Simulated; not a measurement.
Consider the energy of the free SnO2(110) sheet (cell A) over SnO2 (rutile, P4₂/mnm). Reaction: 2 SnO2 (rutile) → cell A. The sign is products less reactants. The value is per atom of the right-hand side.

Cell A: a sheet of composition Sn2O4 laid out as a (110) plane of SnO2 (rutile, P4₂/mnm), 6 atoms, rectangular cell of 3.24 × 6.83 Å (22.1 Å²), symmetry Pmmm, 2.6 Å thick under 16 Å of vacuum, in-plane vectors held at the crystal's; planes from bottom to top: O | Sn2O2 | O; all atoms within 0.5 Å of the crystal's sites, so no reconstruction; a model cell; partly filled levels (a metallic host or states in the gap) with PBE; spin state with PBE: parallel moments, net moment 0.5 μB a cell, k-point mesh 9×5×1.
```
SnO2
1.0
    3.23827     0.00000     0.00000
    0.00000     6.82659     0.00000
    0.00000     0.00000    18.64913
Sn O
2 4
Direct
  0.50000   0.25000   0.50000
  0.00000   0.75000   0.50000
  0.50000   0.56614   0.50000
  0.50000   0.93386   0.50000
  0.00000   0.25000   0.43092
  0.00000   0.25000   0.56908
```

Reference: SnO2 (rutile, P4₂/mnm), 6 atoms in the cell, a perfect crystal on lattice vectors that match the other cells', k-point mesh 9×5×9 on the run's own vectors.

Computed with an electronic-structure code (plane waves, PAW), the program's default PAW set, cutoff 420 eV, 500 eV for r2SCAN. The structures are at rest with PBE, within the held lattices; other levels are single points on them. HSE06 runs on coarser k-point meshes, mended by the PBE difference between the two meshes. Some cells are metallic or hold partly filled levels, where a hybrid on a coarse mesh is less sure. Neutral cells; Fermi-Dirac smearing of at most 0.05 eV in the solids, energies taken to zero width. The lattices are those relaxed with PBE or held as stated, so at other levels the solids can be strained, which adds to the spread. A dispersion term (D3(BJ), or D4 for r2SCAN) was computed beside these levels and is taken off wherever the name lacks it. Nuclei at rest; no vibrational terms. The structures are the rest points that the relaxations reached, not proven lowest. Spin-orbit coupling is left out. No search over spin orders was made beyond those shown. The state moves with the level: A is free of partly filled levels with HSE06 but metallic or partly filled with PBE.

What is the computed value (PBE)?

652 meV/atom, for 2 SnO2 (rutile) → cell A.

How does the value move with the functional?


| Method | value (meV/atom) | less PBE |
|---|---|---|
| r2SCAN | 811 | 159 |
| HSE06 | 798 | 146 |

The levels span 159 meV/atom, from PBE (652) to r2SCAN (811).

The program is an electronic-structure code.
